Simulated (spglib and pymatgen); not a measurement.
Simulated powder pattern, Co Kα, λ = 1.79026 Å (kinematic, ideal powder, no thermal factors, no anomalous dispersion; the 14 strongest lines at most, above 1 %, up to 2θ = 90°):

```json
[
 {"2θ (°)": "17.63", "I/Imax (%)": "93"},
 {"2θ (°)": "18.58", "I/Imax (%)": "18"},
 {"2θ (°)": "32.82", "I/Imax (%)": "19"},
 {"2θ (°)": "37.43", "I/Imax (%)": "100"},
 {"2θ (°)": "37.56", "I/Imax (%)": "23"},
 {"2θ (°)": "37.68", "I/Imax (%)": "52"},
 {"2θ (°)": "49.09", "I/Imax (%)": "15"},
 {"2θ (°)": "49.15", "I/Imax (%)": "54"},
 {"2θ (°)": "49.37", "I/Imax (%)": "28"},
 {"2θ (°)": "49.52", "I/Imax (%)": "25"},
 {"2θ (°)": "58.56", "I/Imax (%)": "24"},
 {"2θ (°)": "58.67", "I/Imax (%)": "47"},
 {"2θ (°)": "65.44", "I/Imax (%)": "20"},
 {"2θ (°)": "71.76", "I/Imax (%)": "15"}
]
```

Task: Which structure gives this pattern?
A) Zr4FeCo, I422 (No. 97), a = b = 6.2879 Å, c = 5.6828 Å, α = β = γ = 90.00°
B) Zr2CoS4, Cm (No. 8), a = 13.2424 Å, b = 3.6604 Å, c = 6.3261 Å, α = γ = 90.00°, β = 118.06°
C) HfZrS6, Pm (No. 6), a = 5.1556 Å, b = 3.6255 Å, c = 9.2042 Å, α = γ = 90.00°, β = 96.82°
D) ZrFeCo, Imma (No. 74), a = 4.8634 Å, b = 5.0430 Å, c = 6.9606 Å, α = β = γ = 90.00°

Result: B, Zr2CoS4, Cm (No. 8), a = 13.2424 Å, b = 3.6604 Å, c = 6.3261 Å, α = γ = 90.00°, β = 118.06°

Other candidates: ZrFeCo, DFT-relaxed, Materials Project mp-1215271; Zr4FeCo, DFT-relaxed, Materials Project mp-1215368; HfZrS6, DFT-relaxed, Materials Project mp-1224121.

The structure is the DFT-relaxed one (GGA, GGA+U or r2SCAN) of Materials Project entry mp-1215573. Worked out with spglib and pymatgen to 0.01 Å.
